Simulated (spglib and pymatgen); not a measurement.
```yaml
crystal:
  lattice:
    - [2.89043, 0.00000, 0.00000]
    - [0.00000, 2.89043, 0.00000]
    - [0.00000, 0.00000, 2.89043]
  atoms:
    - { symbol: V, position: [0.00000, 0.00000, 0.00000] }
    - { symbol: Co, position: [0.50000, 0.50000, 0.50000] }
```

Q: Compute the reciprocal basis b1, b2, b3 (a_i·b_j = 2π δ_ij).

A: rows in 1/Å:
```
2.1738  0.0000  0.0000
0.0000  2.1738  0.0000
0.0000  0.0000  2.1738
```

Zone volume 10.27 Å⁻³.

Q: Reduce the Γ-centred 11×11×11 Monkhorst–Pack mesh by symmetry and time reversal: how many points are left?

A: 56 of 1331.

Structure: Materials Project mp-1002109, relaxed with DFT. By spglib and pymatgen, symprec 0.01 Å.
